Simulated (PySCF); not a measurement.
Gas-phase reaction: Cu2 + 2 CF2 = 2 CuF + 2 CF

Computed with PySCF and rigid-rotor harmonic-oscillator thermochemistry at 1 bar. The comparison is the NASA 1993 polynomial table, which mixes measured and estimated data. After a fit of one offset per element over all species, the range-separated, M06-2X, PBE0/def2-QZVP and CCSD(T)/def2-TZVPP enthalpies, where run, lie to one side of the table for Cu2 (-17 kJ/mol), CF2 (-21 kJ/mol), CF (-15 kJ/mol): a fault of the table's entry, another state or a shared error of the levels is possible; this was not checked at source. † marks an energy on the PBE0/def2-TZVP geometry and frequencies; other levels use their own. MP2 freezes the core. 6-31G* has spherical d functions here. Open shells (unrestricted): CF (multiplicity 2); the rest are closed-shell singlets. Spin-orbit splitting is ignored; it lowers the true energy and changes the entropy of CF. B3LYP is the form with VWN-RPA correlation. Cu: all electrons, no relativistic terms. For this reaction the table lies outside the span of B3LYP, CCSD(T), M06-2X, MP2, PBE0, r2SCAN, ωB97M-V, ωB97X-V in their largest bases here; which side is off was not settled. MP2 isn't extrapolated to the basis-set limit. The table's entry may be an old estimate for Cu2, CF2, CuF, CF (not checked at source).

| level | ΔH°(298 K), kJ |
|---|---|
| table | 364.0 |
| B3LYP/6-31G* | 314.3 |
| B3LYP/def2-TZVP† | 428.6 |
| HF/def2-TZVP† | (withheld) |
| M06-2X/def2-TZVP† | 443.5 |
| MP2/def2-SVP† | (withheld) |
| MP2/def2-TZVPP† | 405.2 |
| PBE/def2-TZVP† | 474.3 |
| PBE0/def2-SVP† | (withheld) |
| PBE0/def2-TZVP | 450.3 |
| r2SCAN/def2-TZVP† | (withheld) |

**Question.** What belongs in the gaps?

**Answer.** 
- HF/def2-TZVP†, ΔH°(298 K), kJ: 261.4
- MP2/def2-SVP†, ΔH°(298 K), kJ: 421.1
- PBE0/def2-SVP†, ΔH°(298 K), kJ: 473.2
- r2SCAN/def2-TZVP†, ΔH°(298 K), kJ: 433.1
